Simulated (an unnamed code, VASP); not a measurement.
# Cross-check of SrO between VASP and the unnamed code, part 3 of 3

Aim: how closely do two programs agree when they are given the same cell, functional and k mesh?

VASP 6.6.1 and the unnamed code.

So far. Step 4 (Comparison): The walks stopped with 0.00 GPa left in the unnamed code and 0.01 GPa in VASP; each walk ends within a tolerance, so the volume difference is uncertain by about these residues over the bulk modulus, most in soft cells.

The database entry behind the starting cell differs from later determinations by our own check (about 0.5 % short), so it need not match the best structure at ambient conditions.

## Step 5: VASP: relaxation of cell and atoms, revPBE with D3(BJ)

Level of this step: revPBE with D3(BJ); plane waves and PAW (Sr_sv, O) (VASP).

The relaxed volume is the usual yardstick between codes: its relative difference is about their pressure difference at one cell divided by the bulk modulus.

The input, INCAR:

```
SYSTEM = SrO
PREC = Accurate
ENCUT = 560
EDIFF = 1E-06
NELM = 100
ISMEAR = -1
SIGMA = 0.05
LREAL = .FALSE.
ALGO = Normal
GGA = RE
IVDW = 12
NBANDS = 14
LORBIT = 11
LWAVE = .FALSE.
LCHARG = .FALSE.
KPAR = 2
IBRION = 2
NSW = 60
ISIF = 3
EDIFFG = -0.01
```

The input, POSCAR:

```
SrO
1.0
    0.0000000000      2.5663000000      2.5663000000
    2.5663000000      0.0000000000      2.5663000000
    2.5663000000      2.5663000000      0.0000000000
Sr O
1 1
Direct
    0.5000000000      0.5000000000      0.5000000000
    0.0000000000      0.0000000000      0.0000000000
```

The input, KPOINTS:

```
Automatic mesh
0
Gamma
8 8 8
0 0 0
```

The projector-augmented-wave data sets are Sr_sv and O (PBE family, release 64).

Started as:

```console
> mpirun -np 2 vasp_std
```

Numbers of over 12 decimals in the logs are rounded to 6 here.

The program printed:

```text
[banner, memory and clock lines left out]
running    2 mpi-ranks, on    1 nodes
[...]
[... a notice as in an earlier step ...]

 LDA part: xc-table for (Slater+PW92), standard interpolation
 POSCAR, INCAR and KPOINTS ok, starting setup
[...]
entering main loop
       N       E                     dE             d eps       ncg     rms          rms(c)
DAV:   1     0.689642589943E+02    0.68964E+02   -0.82920E+03   812   0.114E+03
DAV:   2    -0.978593340761E+01   -0.78750E+02   -0.72131E+02  1112   0.231E+02
DAV:   3    -0.135479091264E+02   -0.37620E+01   -0.37430E+01  1200   0.446E+01
DAV:   4    -0.135952776290E+02   -0.47369E-01   -0.47356E-01   980   0.418E+00
[...]
DAV:  12    -0.114205948295E+02   -0.32493E-04   -0.10075E-04   818   0.750E-02    0.466E-02
DAV:  13    -0.114205977427E+02   -0.29132E-05   -0.51954E-06   846   0.186E-02    0.275E-03
DAV:  14    -0.114205976565E+02    0.86279E-07   -0.55025E-08   784   0.198E-03
   1 F= -.12308570E+02 E0= -.12308570E+02  d E =-.123086E+02
[...]
DAV:   7    -0.114481804577E+02    0.94909E-06   -0.75110E-06   836   0.265E-02
   2 F= -.12311661E+02 E0= -.12311661E+02  d E =-.309059E-02
 trial-energy change:   -0.003091  1 .order   -0.003252   -0.009998    0.003494
 step:   0.7268(harm=  0.7410)  dis= 0.00000  next Energy=   -12.312141 (dE=-0.357E-02)
[...]
N       E                     dE             d eps       ncg     rms          rms(c)
DAV:   1    -0.114478862656E+02    0.29514E-03   -0.11971E-01  1048   0.294E+00    0.740E-01
DAV:   2    -0.114431399413E+02    0.47463E-02   -0.16256E-02   980   0.106E+00    0.201E-01
DAV:   3    -0.114421533424E+02    0.98660E-03   -0.16320E-03  1290   0.421E-01    0.177E-01
DAV:   4    -0.114419893725E+02    0.16397E-03   -0.10054E-03  1292   0.213E-01    0.129E-01
DAV:   5    -0.114420571767E+02   -0.67804E-04   -0.44240E-05  1284   0.558E-02    0.382E-02
DAV:   6    -0.114420803798E+02   -0.23203E-04   -0.51535E-05  1346   0.452E-02    0.882E-03
DAV:   7    -0.114420817081E+02   -0.13283E-05   -0.79505E-07   620   0.983E-03    0.280E-03
DAV:   8    -0.114420815468E+02    0.16135E-06   -0.11005E-07   424   0.339E-03
   3 F= -.12312155E+02 E0= -.12312155E+02  d E =-.358523E-02
[...]
reached required accuracy - stopping structural energy minimisation
```

Hardware: 2 MPI ranks of AMD EPYC 9R45 (Zen 5), shared host.

From OUTCAR (step 5):

```text
 Edisp (eV)   -0.86348

 Edisp (eV)   -0.87007

  Total       0.00103     0.00103     0.00103     0.00000    -0.00000     0.00000
  in kB       0.04770     0.04770     0.04770     0.00000    -0.00000     0.00000
  external pressure =        0.05 kB  Pullay stress =        0.00 kB

 POSITION                                       TOTAL-FORCE (eV/Angst)
 -----------------------------------------------------------------------------------
      2.58302      2.58302      2.58302        -0.000000     -0.000000     -0.000000
      0.00000      0.00000     -0.00000         0.000000      0.000000      0.000000
 -----------------------------------------------------------------------------------
    total drift:                                0.000000      0.000000      0.000000

  FREE ENERGIE OF THE ION-ELECTRON SYSTEM (eV)
  ---------------------------------------------------
  free  energy   TOTEN  =       -12.3121554477 eV

  energy  without entropy=      -12.3121554477  energy(sigma->0) =      -12.31215545

[... 2 parts as in an earlier step ...]

[... 2 further parts left out ...]
[key lines of the parts left out:]
E-fermi :   2.7646
```

## Step 6: unnamed code: relaxation of cell and atoms, revPBE with D3(BJ)

The same cell, functional, mesh and smearing now go to the unnamed code, which takes its cutoff from its data sets.

The input, input.yaml:

```yaml
crystal:
  lattice:
    - [0.0, 2.5663, 2.5663]
    - [2.5663, 0.0, 2.5663]
    - [2.5663, 2.5663, 0.0]
  atoms:
    - { symbol: Sr, position: [0.5, 0.5, 0.5] }
    - { symbol: O, position: [0.0, 0.0, 0.0] }
hamiltonian:
  xc: revpbe
  pseudopotentials: { kind: paw }
  dispersion: d3bj
kpoints:
  mp_grid: { grid: [8, 8, 8] }
scf:
  occupations: { method: fermi_dirac, width: 0.05 }
relax:
  f_tol: 0.01
  max_steps: 60
  cell: { stress_tol: 0.05 }
output:
  forces: true
  stress: true
```

Started as:

```console
> dft run input.yaml --threads 4 --pin off --max-ram 9216MiB --backend cpu --events-out ev --progress --plain --runs-dir out
```

The program printed:

```text
[...]
Crystal: 2 atoms, lattice volume = 33.803 Å³
Basis set: ecut = 420 eV, 645 PW (Γ), exchange–correlation on 50×50×50 points (8 copies of the dense FFT grid, shifted against one another)
Bands: 12, of which v1, the nominal top of the filled ones, is band 8 counted from 1 (7 counted from 0)
Symmetry: 48 space group operations
[...]
k-points: 29 of 512
[...]
-0.000000       0.030576      -0.000000
       -0.000000      -0.000000       0.030576
  P = ⅓ Tr σ = 0.0306 GPa (0.306 kbar)
--- Relaxed structure (3 steps of the walk, 3 accepted, 1 SCFs on fresh bases) ---
[...]
cell:  # Å, volume = 34.2387 Å³
    - [0, 2.577286, 2.577286]
    - [2.577286, 0, 2.577286]
    - [2.577286, 2.577286, 0]
  atoms:
    - { symbol: Sr, position: [0.500000, 0.500000, 0.500000] }
    - { symbol: O, position: [0, 0, 0] }
[key lines of the parts left out:]
SCF converged after 6 iterations
Free energy (F): -4121.501964 eV
Fermi energy:    9.724399 eV
```

It took 0.93 s on 4 threads of Intel Xeon Platinum 8488C (Sapphire Rapids), shared host; peak memory 0.35 GiB; 2.5 s of CPU time.

## Step 7: Comparison

What differs besides the data sets and the points named for the pairs above, as far as they apply: the cutoff is 420 eV in the unnamed code and 560 eV in VASP; the unnamed code makes its cores anew for this functional, VASP keeps those of its PBE data sets; VASP leaves aspherical gradient terms in its spheres out (LASPH is not set), the unnamed code keeps them. Total energies have different zeros and are not compared.

Compared:

```
                                         quantity  unnamed  VASP  difference
                                      volume (Å³)   34.24  34.47     -0.66 %
edge a after relaxation, in the typed setting (Å)   3.645  3.653     -0.22 %
```

The walks stopped with 0.03 GPa left in the unnamed code and 0.00 GPa in VASP; each walk ends within a tolerance, so the volume difference is uncertain by about these residues over the bulk modulus, most in soft cells.

## Step 8: What came out

```yaml
difference_in_volume_relaxation_of_cell_and_atoms_r2scan_with_rvv10: -0.66 %
difference_in_volume_relaxation_of_cell_and_atoms_revpbe_with_d3_bj: -0.66 %
```

In words: The difference in volume is -0.66 % (relaxation of cell and atoms, revPBE with D3(BJ)), within the 1.2 % picked in this series as the mark of a large difference, as far as the stopping tolerances let one tell. How closely two codes agree says nothing of how well the functional describes the real material.

[Lines on the potential files, build, host, timing and source positions are cut from VASP's logs without a mark.]

[Logs are printed without paths, hosts, clocks, repeated set-up lines and the standing remarks that a program may print on its own settings, such as how far it seeks lower states.]

[Hosts, paths, dates, database ids (printed as entryN), source tags and the programs' standing remarks are cut or masked in the printed files.]
